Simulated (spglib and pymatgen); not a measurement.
```
LaAuO2
1.0
    1.94000     1.12006     5.93928
   -1.94000     1.12006     5.93928
    0.00000    -2.24012     5.93928
La Au O
1 1 2
Direct
  0.00000   0.00000   0.00000
  0.50000   0.50000   0.50000
  0.61252   0.61252   0.61252
  0.38748   0.38748   0.38748
```

Task: Give the reciprocal lattice vectors (with 2π) and the volume of the Brillouin zone.

Result: rows in 1/Å:
```
 1.6194   0.9349   0.3526
-1.6194   0.9349   0.3526
 0.0000  -1.8699   0.3526
```

Zone volume 3.203 Å⁻³.

Task: Reduce the Γ-centred 14×14×14 Monkhorst–Pack mesh by symmetry and time reversal: how many points are left?

Result: 288 of 2744.

Task: Which high-symmetry points and path would a band plot use?

Result: One answer among several that fit: the path of Hinuma et al. (seekpath, lattice type hR1): Γ–T, T–H_2, H_0–L, L–Γ, Γ–S_0, S_2–F, F–Γ.

```json
[
 {"point": "Γ", "k1": "0.0000", "k2": "0.0000", "k3": "0.0000"},
 {"point": "T", "k1": "0.5000", "k2": "0.5000", "k3": "0.5000"},
 {"point": "H_2", "k1": "0.8096", "k2": "0.1904", "k3": "0.5000"},
 {"point": "H_0", "k1": "0.5000", "k2": "-0.1904", "k3": "0.1904"},
 {"point": "L", "k1": "0.5000", "k2": "0.0000", "k3": "0.0000"},
 {"point": "S_0", "k1": "0.3452", "k2": "-0.3452", "k3": "0.0000"},
 {"point": "S_2", "k1": "0.6548", "k2": "0.0000", "k3": "0.3452"},
 {"point": "F", "k1": "0.5000", "k2": "0.0000", "k3": "0.5000"}
]
```

Structure: Materials Project mp-996952, relaxed with DFT. (spglib and pymatgen; tolerance 0.01 Å.)
